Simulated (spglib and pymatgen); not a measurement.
The cell below is in an arbitrary setting: basis, origin, orientation and order of atoms are not standard.

```cif
data_Al4Li8
_chemical_formula_sum 'Al4 Li8'
_space_group_name_H-M_alt 'P 1'
_space_group_IT_number 1
_cell_length_a 5.34928
_cell_length_b 6.94606
_cell_length_c 6.94606
_cell_angle_alpha 100.729
_cell_angle_beta 119.162
_cell_angle_gamma 60.838
loop_
_space_group_symop_operation_xyz
  'x, y, z'
loop_
_atom_site_label
_atom_site_type_symbol
_atom_site_fract_x
_atom_site_fract_y
_atom_site_fract_z
_atom_site_occupancy
Al1 Al 0.15847 0.16198 0.52856 1
Al2 Al 0.15847 0.66198 0.02856 1
Al3 Al 0.30843 0.98696 0.20358 1
Al4 Al 0.30843 0.48696 0.70358 1
Li1 Li 0.47484 0.32016 0.37037 1
Li2 Li 0.47484 0.82016 0.87037 1
Li3 Li 0.82331 0.49440 0.19614 1
Li4 Li 0.99206 0.82877 0.36176 1
Li5 Li 0.64359 0.15454 0.03600 1
Li6 Li 0.99206 0.32877 0.86176 1
Li7 Li 0.82331 0.99440 0.69614 1
Li8 Li 0.64359 0.65454 0.53600 1
```

Problem. Reduce this cell to its standard setting and name the space group.

Solution. Orthorhombic, point group mmm, Pearson symbol oS12; the primitive cell holds 6 atoms. Sites, in one of the equivalent choices of origin:

Space group Cmcm (No. 63); a = 4.5846 Å, b = 9.6665 Å, c = 4.4309 Å, α = 90.00°, β = 90.00°, γ = 90.00°

```csv
atom,site,symmetry,x,y,z
Li,4c,m2m,0.0000,0.2414,0.7500
Li,4c,m2m,0.0000,0.4101,0.2500
Al,4c,m2m,0.0000,0.0750,0.2500
```

Coordinates from mp-1210753 of the Materials Project (computed, not measured). Analysis: spglib and pymatgen, 0.01 Å.
